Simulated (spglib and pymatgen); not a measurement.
# TbFeSb$_{3}$ in Pbcm

Space group Pbcm (No. 57); a = 12.4524 Å, b = 6.1028 Å, c = 12.0291 Å, α = β = γ = 90.00°

```tsv
atom	site	symmetry	x	y	z
Tb	4c	2..	0.7012	0.2500	0.0000
Tb	4d	..m	0.3047	0.2220	0.2500
Fe	8e	1	0.1039	0.4624	0.1391
Sb	4c	2..	0.0280	0.7500	0.0000
Sb	4d	..m	0.2221	0.7336	0.2500
Sb	8e	1	0.4966	0.4866	0.1241
Sb	4c	2..	0.2248	0.2500	0.0000
Sb	4d	..m	0.0584	0.1111	0.2500
```

Question: List all atoms of the conventional cell.

Answer: 40 atoms, in fractional coordinates:

```
atom       x       y       z
----  ------  ------  ------
Tb    0.2988  0.7500  0.0000
Tb    0.2988  0.7500  0.5000
Tb    0.7012  0.2500  0.0000
Tb    0.7012  0.2500  0.5000
Tb    0.3047  0.2220  0.2500
Tb    0.3047  0.2780  0.7500
Tb    0.6953  0.7220  0.2500
Tb    0.6953  0.7780  0.7500
Fe    0.1039  0.0376  0.6391
Fe    0.1039  0.0376  0.8609
Fe    0.1039  0.4624  0.1391
Fe    0.1039  0.4624  0.3609
Fe    0.8961  0.5376  0.6391
Fe    0.8961  0.5376  0.8609
Fe    0.8961  0.9624  0.1391
Fe    0.8961  0.9624  0.3609
Sb    0.0280  0.7500  0.0000
Sb    0.0280  0.7500  0.5000
Sb    0.9720  0.2500  0.0000
Sb    0.9720  0.2500  0.5000
Sb    0.2221  0.7336  0.2500
Sb    0.2221  0.7664  0.7500
Sb    0.7779  0.2336  0.2500
Sb    0.7779  0.2664  0.7500
Sb    0.4966  0.0134  0.6241
Sb    0.4966  0.0134  0.8759
Sb    0.4966  0.4866  0.1241
Sb    0.4966  0.4866  0.3759
Sb    0.5034  0.5134  0.6241
Sb    0.5034  0.5134  0.8759
Sb    0.5034  0.9866  0.1241
Sb    0.5034  0.9866  0.3759
Sb    0.2248  0.2500  0.0000
Sb    0.2248  0.2500  0.5000
Sb    0.7752  0.7500  0.0000
Sb    0.7752  0.7500  0.5000
Sb    0.0584  0.1111  0.2500
Sb    0.0584  0.3889  0.7500
Sb    0.9416  0.6111  0.2500
Sb    0.9416  0.8889  0.7500
```

The structure is the DFT-relaxed one (GGA, GGA+U or r2SCAN) of Materials Project entry mp-1199267. (spglib and pymatgen; tolerance 0.01 Å.)
